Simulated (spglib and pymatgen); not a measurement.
# ZnCrO4: one structure

```cif
data_Cr4O16Zn4
_chemical_formula_sum 'Zn4 Cr4 O16'
_space_group_name_H-M_alt 'Cmcm'
_space_group_IT_number 63
_space_group_name_Hall '-C 2c 2'
_cell_length_a 5.50916
_cell_length_b 8.29104
_cell_length_c 6.28859
_cell_angle_alpha 90.000
_cell_angle_beta 90.000
_cell_angle_gamma 90.000
loop_
_atom_site_label
_atom_site_type_symbol
_atom_site_symmetry_multiplicity
_atom_site_Wyckoff_symbol
_atom_site_fract_x
_atom_site_fract_y
_atom_site_fract_z
_atom_site_occupancy
Zn1 Zn 4 a 0.00000 0.00000 0.00000 1
Cr1 Cr 4 c 0.00000 0.35858 0.25000 1
O1 O 8 g 0.25228 0.47401 0.25000 1
O2 O 8 f 0.00000 0.24557 0.04019 1
```

Task: With the formal charges Zn +2, Cr +6, O -2, give the electrostatic site potentials and the Ewald energy per formula unit.

Result: Ewald energy -329.49 eV per ZnCrO4 (-31791 kJ/mol). Potentials: Zn (4a) -27.12 V, Cr (4c) -62.94 V, O (8g) 28.50 V, O (8f) 28.28 V (zero of potential: the cell average). This is the point-charge term alone, without repulsion, polarisation or covalency.

Coordinates from mp-755896 of the Materials Project (computed, not measured). Analysis: spglib and pymatgen, 0.01 Å.
